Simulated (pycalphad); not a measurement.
Source of the numbers: pycalphad with the COST 507 light-alloy database (1999); pressure 1 atm. The data set is of 1999 and partly superseded. Not assessed as a whole: an extrapolation from subsystems, which can miss ternary compounds. Amounts are mole fractions of atoms.

Problem. Give the equilibrium state of Mg-0.29Cu-0.46Cr-0.34Al (at.%) at 1225 K.

Solution. liquid, fraction 0.995, with 0.29 Cu, 0.01 Cr, 0.31 Al at.%; bcc, fraction 0.005, with <0.01 Cu, 93.2 Cr, 6.8 Al at.%.

Problem. Give the equilibrium state of Mg-0.29Cu-0.46Cr-0.34Al (at.%) at 700 K.

Solution. hcp, fraction 0.988, with 0.02 Cu, <0.01 Cr, 0.09 Al at.%; LAVES_C15, fraction 0.006, with 45.3 Cu, <0.01 Cr, 21.1 Al at.%; bcc, fraction 0.006, with <0.01 Cu, 79.1 Cr, 20.9 Al at.%.

Database names, with the compositions (at.%) that they take in these runs: LAVES_C15: Cu 45 Mg 33 Al 20-22.
